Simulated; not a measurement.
# Al(111) with 4 layers of random Al-Nb, 2x2: scattering by chemical disorder, part 2 of 2

Aim: the residual resistivity of a random alloy, from Al(111) with 4 layers of random Al-Nb, 2x2 and longer regions.

unnamed code; plane-wave DFT, PBE, PAW files; ballistic transport by layer matching (Landauer), zero bias; PAW set soft_1.

So far. Step 3 (With 8 alloy layers): Over the solved energies the transmission per spin lies between 0.993 and 1.04, out of 5.49 channels of the lead on average (up to 5.59). The log calls the step of a lead's potential too much.

## Step 4: With 12 alloy layers

In 12 layers a share of 0.5 of the sites is given to Nb at random. A fresh draw is used; the growth of the resistance with length is what counts.

System of this step: Al(111) with 12 layers of random Al-Nb, 2x2. The cell holds 72 atoms: 48 Al and 24 Nb. Its edges and angles: a = 5.725 Å, b = 5.725 Å, c = 42.068 Å, α = 90.0°, β = 90.0°, γ = 120.0°. It derives from Al. Regions: lead, 24 atoms (24 Al); scattering region, 48 atoms (24 Nb and 24 Al). The structure is stacked along c, and the current runs across the ab planes.

input.yaml reads:

```yaml
crystal:
  lattice:
    - [5.7246940741, 0.0, 0.0]
    - [-2.862347037, 4.957730497, 0.0]
    - [0.0, 0.0, 42.0677382451]
  atoms:
    - { symbol: Al, position: [0.0, 0.0, 0.0277777778] }
    - { symbol: Al, position: [0.0, 0.5, 0.0277777778] }
    - { symbol: Al, position: [0.5, 0.0, 0.0277777778] }
    - { symbol: Al, position: [0.5, 0.5, 0.0277777778] }
    - { symbol: Al, position: [0.1666666667, 0.3333333333, 0.0833333333] }
    - { symbol: Al, position: [0.1666666667, 0.8333333333, 0.0833333333] }
    - { symbol: Al, position: [0.6666666667, 0.3333333333, 0.0833333333] }
    - { symbol: Al, position: [0.6666666667, 0.8333333333, 0.0833333333] }
    - { symbol: Al, position: [0.3333333333, 0.1666666667, 0.1388888889] }
    - { symbol: Al, position: [0.3333333333, 0.6666666667, 0.1388888889] }
    - { symbol: Al, position: [0.8333333333, 0.1666666667, 0.1388888889] }
    - { symbol: Al, position: [0.8333333333, 0.6666666667, 0.1388888889] }
    - { symbol: Nb, position: [0.0, 0.0, 0.1944444444] }
    - { symbol: Al, position: [0.0, 0.5, 0.1944444444] }
    - { symbol: Nb, position: [0.5, 0.0, 0.1944444444] }
    - { symbol: Nb, position: [0.5, 0.5, 0.1944444444] }
    - { symbol: Nb, position: [0.1666666667, 0.3333333333, 0.25] }
    - { symbol: Al, position: [0.1666666667, 0.8333333333, 0.25] }
    - { symbol: Nb, position: [0.6666666667, 0.3333333333, 0.25] }
    - { symbol: Al, position: [0.6666666667, 0.8333333333, 0.25] }
    - { symbol: Al, position: [0.3333333333, 0.1666666667, 0.3055555556] }
    - { symbol: Al, position: [0.3333333333, 0.6666666667, 0.3055555556] }
    - { symbol: Al, position: [0.8333333333, 0.1666666667, 0.3055555556] }
    - { symbol: Al, position: [0.8333333333, 0.6666666667, 0.3055555556] }
    - { symbol: Nb, position: [0.0, 0.0, 0.3611111111] }
    - { symbol: Nb, position: [0.0, 0.5, 0.3611111111] }
    - { symbol: Al, position: [0.5, 0.0, 0.3611111111] }
    - { symbol: Al, position: [0.5, 0.5, 0.3611111111] }
    - { symbol: Nb, position: [0.1666666667, 0.3333333333, 0.4166666667] }
    - { symbol: Nb, position: [0.1666666667, 0.8333333333, 0.4166666667] }
    - { symbol: Al, position: [0.6666666667, 0.3333333333, 0.4166666667] }
    - { symbol: Al, position: [0.6666666667, 0.8333333333, 0.4166666667] }
    - { symbol: Nb, position: [0.3333333333, 0.1666666667, 0.4722222222] }
    - { symbol: Nb, position: [0.3333333333, 0.6666666667, 0.4722222222] }
    - { symbol: Nb, position: [0.8333333333, 0.1666666667, 0.4722222222] }
    - { symbol: Nb, position: [0.8333333333, 0.6666666667, 0.4722222222] }
    - { symbol: Al, position: [0.0, 0.0, 0.5277777778] }
    - { symbol: Nb, position: [0.0, 0.5, 0.5277777778] }
    - { symbol: Al, position: [0.5, 0.0, 0.5277777778] }
    - { symbol: Nb, position: [0.5, 0.5, 0.5277777778] }
    - { symbol: Nb, position: [0.1666666667, 0.3333333333, 0.5833333333] }
    - { symbol: Nb, position: [0.1666666667, 0.8333333333, 0.5833333333] }
    - { symbol: Nb, position: [0.6666666667, 0.3333333333, 0.5833333333] }
    - { symbol: Al, position: [0.6666666667, 0.8333333333, 0.5833333333] }
    - { symbol: Al, position: [0.3333333333, 0.1666666667, 0.6388888889] }
    - { symbol: Al, position: [0.3333333333, 0.6666666667, 0.6388888889] }
    - { symbol: Al, position: [0.8333333333, 0.1666666667, 0.6388888889] }
    - { symbol: Nb, position: [0.8333333333, 0.6666666667, 0.6388888889] }
    - { symbol: Al, position: [0.0, 0.0, 0.6944444444] }
    - { symbol: Al, position: [0.0, 0.5, 0.6944444444] }
    - { symbol: Al, position: [0.5, 0.0, 0.6944444444] }
    - { symbol: Al, position: [0.5, 0.5, 0.6944444444] }
    - { symbol: Al, position: [0.1666666667, 0.3333333333, 0.75] }
    - { symbol: Nb, position: [0.1666666667, 0.8333333333, 0.75] }
    - { symbol: Nb, position: [0.6666666667, 0.3333333333, 0.75] }
    - { symbol: Nb, position: [0.6666666667, 0.8333333333, 0.75] }
    - { symbol: Al, position: [0.3333333333, 0.1666666667, 0.8055555556] }
    - { symbol: Al, position: [0.3333333333, 0.6666666667, 0.8055555556] }
    - { symbol: Nb, position: [0.8333333333, 0.1666666667, 0.8055555556] }
    - { symbol: Nb, position: [0.8333333333, 0.6666666667, 0.8055555556] }
    - { symbol: Al, position: [0.0, 0.0, 0.8611111111] }
    - { symbol: Al, position: [0.0, 0.5, 0.8611111111] }
    - { symbol: Al, position: [0.5, 0.0, 0.8611111111] }
    - { symbol: Al, position: [0.5, 0.5, 0.8611111111] }
    - { symbol: Al, position: [0.1666666667, 0.3333333333, 0.9166666667] }
    - { symbol: Al, position: [0.1666666667, 0.8333333333, 0.9166666667] }
    - { symbol: Al, position: [0.6666666667, 0.3333333333, 0.9166666667] }
    - { symbol: Al, position: [0.6666666667, 0.8333333333, 0.9166666667] }
    - { symbol: Al, position: [0.3333333333, 0.1666666667, 0.9722222222] }
    - { symbol: Al, position: [0.3333333333, 0.6666666667, 0.9722222222] }
    - { symbol: Al, position: [0.8333333333, 0.1666666667, 0.9722222222] }
    - { symbol: Al, position: [0.8333333333, 0.6666666667, 0.9722222222] }
kpoints:
  mp_grid: { grid: [5, 5, 1] }
hamiltonian:
  xc: pbe
  pseudopotentials: { kind: paw, paw: { folder: soft_1 } }
scf:
  occupations: { method: fermi_dirac, width: 0.1 }
output:
  transmission:
    leads: [[0, 4]]
    kmesh: [10, 10]
    e_range: [-0.05, 0.05]
    de: 0.05
  write_potential: true
  write_density: true
  volumetric_format: npy
```

Launch:

```bash
$ dft run input.yaml --threads 4 --pin off --max-ram 15360MiB --backend cpu --events-out ev --progress --plain --runs-dir out
```

Numbers of over 12 decimals in the logs are rounded to 6 here.

Output:

```text
[...]
Crystal: 72 atoms, lattice volume = 1193.945 Å³
Basis set: ecut = 420 eV, 23469 PW (Γ)
Bands: 300, of which v1, the nominal top of the filled ones, is band 228 counted from 1 (227 counted from 0)
Symmetry: 1 space group operations
[...]
k-points: 13 of 25 (time reversal used)
[...]
SCF iter   1: F=—  HF=-135077.724834 eV  |F-HF|=—  |Δ(HF+E_count)|=         —  Δρ=5.58e-2  dr2=9.41e1  ethr=3.10e-3  ⟨swp⟩=6.0  Hψ=16958  notcnv=0  defer=2
[...]
SCF iter   9: F=-135062.131390 eV  HF=-135062.131390 eV  |F-HF|=3.38e-8  |Δ(HF+E_count)|=   2.40e-8  Δρ=5.22e-7  dr2=3.52e-8  ethr=2.19e-11  ⟨swp⟩=9.8  Hψ=10473  notcnv=0
SCF 1 converged in 9 iterations: F = -135062.131390 eV  dr2 = 3.52e-8
[...]
transmission: 330 of 3224 steps passed
transmission: 648 of 3224 steps passed
[...]
transmission: 3224 of 3224 steps passed
SCF converged after 9 iterations
Free energy (F): -135062.131390 eV
[...]
Internal energy: -135060.707819 eV  (E = F + TS)
E sigma→0 (E₀):  -135061.419604 eV
Entropy (-TS):   -1.423570 eV (-19.772 meV/atom)
Fermi energy:    11.811027 eV
[...]
--- Band table (eV; the first three rows and the last of 13) ---
  k-point 0: bands = [... 224 lower, 11.5733, 11.6859, 11.7078, 11.7287, 11.7989, 11.8332, 11.8954, 11.9445, ... 68 higher]
  k-point 1: bands = [... 224 lower, 11.5813, 11.6150, 11.7124, 11.7295, 11.7563, 11.8059, 11.8822, 11.9183, ... 68 higher]
  k-point 2: bands = [... 224 lower, 11.7136, 11.7291, 11.7674, 11.8205, 11.8696, 11.9104, 11.9478, 12.0024, ... 68 higher]
  k-point 12: bands = [... 224 lower, 11.6487, 11.6678, 11.7502, 11.8218, 11.8488, 11.8708, 11.9318, 11.9703, ... 68 higher]
--- Transmission ---
  basis      : 253 plane waves across, 62 finite elements along
  points     : 52, standing for a mesh of 10 x 10
[...]
channels       : 5.590000e0 a spin
[...]
junction   : crystal 0 to crystal 0, 0.70 to 40.43 Å
    transmission   : 8.149288e-1 a spin
[...]
```

Run time: 14 min. Hardware: 4 threads of Arm Neoverse V2, shared host; peak memory 7.6 GiB; 48 min of CPU time.

Numbers from this step:

| Item | Value |
| --- | --- |
| free energy | -135062.1314 eV |
| energy at zero smearing | -135061.4196 eV |
| Fermi energy | 11.81 eV |
| transmission per spin nearest the Fermi level | 0.8149 |
| step of the lead's potential | 36.9 meV |

Per spin. Transmission, zone mean against energy, zero at the Fermi level:

| energy (eV) | transmission, zone mean |
| --- | --- |
| -0.0500 | 0.786 |
| 0.0000 | 0.815 |
| 0.0500 | 0.802 |

Over the solved energies the transmission per spin lies between 0.786 and 0.815, out of 5.49 channels of the lead on average (up to 5.59). The log calls the step of a lead's potential too much.

## Step 5: The fit

This step: plane-wave DFT, PBE, PAW files; ballistic transport by layer matching (Landauer), zero bias; residual resistivity from the slope of the area resistance, atoms on the host's lattice; PAW set soft_1.

This step gave:

```yaml
resistivity: 107.5 µΩ cm
intercept: 0.9113 fΩ m²
scatter_about_the_fit: 0.02802 fΩ m²
```

Resistance, by row:

| run | length (Å) | T | channels N | RA (fΩ m²) |
| --- | --- | --- | --- | --- |
| n4 | 9.348 | 1.428 | 5.477 | 1.896 |
| n8 | 18.7 | 1.01 | 5.49 | 2.961 |
| n12 | 28.05 | 0.8009 | 5.49 | 3.906 |

Area resistance against length of the alloy:

| length of the alloy (Å) | area resistance (fΩ m²) |
| --- | --- |
| 9.35 | 1.90 |
| 18.70 | 2.96 |
| 28.05 | 3.91 |

The area resistance goes from 1.9 to 3.9 fΩ m² between 9.3 and 28.0 Å, a slope of 107 µΩ cm.

By hand from the end points: (3.906 − 1.896) fΩ m² / (28.05 − 9.35) Å = 107 µΩ cm, since 1 fΩ m² per Å is 1000 µΩ cm.

## Step 6: Outcome

```json
{
 "resistivity from the slope": "107 µΩ cm",
 "area resistance over 9.35 Å": "1.90 fΩ m²",
 "area resistance over 18.7 Å": "2.96 fΩ m²",
 "area resistance over 28.0 Å": "3.91 fΩ m²"
}
```

In words: The slope gives 107 µΩ cm. The points scatter by 0.028 fΩ m² about the line, with one random draw a length in a 2x2 cell, so the slope is a rough value. Read with a model of isotropic scattering on a spherical Fermi surface and the lead's 1.5×10¹⁵ S/m², this slope means a mean free path near 4.7 Å (a rough figure, since the alloy's own channel count differs); over these lengths the model's slope is within 3 % of its bulk resistivity, though a free path of a few ångströms strains the picture. The atoms sit on the host's lattice, so scattering by size misfit is left out. With 50 % of Nb, whose own structure is another, this is a hypothetical phase. A lead's potential steps by up to 38 meV from period to period, which the log calls too much, so longer leads could move the result.

[Logs are printed without paths, hosts, clocks, repeated set-up lines and the standing remarks that a program may print on its own settings, such as how far it seeks lower states.]

[Hosts, paths, dates, database ids (printed as entryN), source tags and the programs' standing remarks are cut or masked in the printed files.]
